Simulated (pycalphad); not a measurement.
Source of the numbers: pycalphad with the COST 507 light-alloy database (1999); pressure 1 atm. The data set is of 1999 and partly superseded.

Task: How does the equilibrium phase assembly of Al-1.64Zn-1.209Sn (wt.%) change on cooling from 827 °C to 77 °C?

Result: 
```tsv
T (°C)	phases above	phases below
655.8	LIQUID	FCC_A1 + LIQUID
224.4	FCC_A1 + LIQUID	BCT_A5 + FCC_A1
```
Changes were sought between steps of 25 K, so a narrower field can be missed.

FCC_A1 is fcc; BCT_A5 is bct (Sn).
